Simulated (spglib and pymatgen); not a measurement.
Space group Pm-3m (No. 221); a = b = c = 3.817 Å, α = β = γ = 90.00°

```csv
atom,site,symmetry,x,y,z
Ir,1a,m-3m,0.0000,0.0000,0.0000
Rh,3c,4/mm.m,0.0000,0.5000,0.5000
```

All Ir atoms are moved by 0.15 Å along [010], the rest is kept.

**Question.** Which space group has the crystal after this change?

**Answer.** Tetragonal, point group 4mm (order 8, from 48), Pearson symbol tP4. Geometry alone; nothing is said of energy. Sites in one of the equivalent settings:

Space group P4mm (No. 99); a = 3.817 Å, b = 3.817 Å, c = 3.817 Å, α = 90.00°, β = 90.00°, γ = 90.00°

```tsv
atom	site	symmetry	x	y	z
Ir	1a	4mm	0.0000	0.0000	0.0393
Rh	2c	2mm.	0.0000	0.5000	0.5000
Rh	1b	4mm	0.5000	0.5000	0.0000
```

The structure is the DFT-relaxed one (GGA, GGA+U or r2SCAN) of Materials Project entry mp-1184768. Worked out with spglib and pymatgen to 0.01 Å.
